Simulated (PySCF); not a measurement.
Gas-phase reaction: Sb(CH3)3 + 3 C2H2 (acetylene) = SbH3 + 3 C3H4 (propyne)

Computed with PySCF and rigid-rotor harmonic-oscillator thermochemistry at 1 bar. † marks an energy on the PBE0/def2-TZVP geometry and frequencies; other levels use their own. MP2 freezes the core. All species are closed-shell singlets. B3LYP is the form with VWN-RPA correlation. Sb: scalar-relativistic def2 core potential, no spin-orbit coupling. MP2 isn't extrapolated to the basis-set limit.

MP2/def2-TZVPP† gives ΔH°(298 K) = -7 kJ.

Q: What do PBE0/def2-TZVP, B3LYP/def2-TZVP†, BLYP/def2-TZVP† give?

A: PBE0/def2-TZVP: -60 kJ; B3LYP/def2-TZVP†: -55 kJ; BLYP/def2-TZVP†: -51 kJ. For scale, ΔH°(298 K) is -7 kJ at this level, -34 kJ at ωB97M-V/def2-TZVP†, and runs from -128 to -7 kJ over the 16 levels computed.
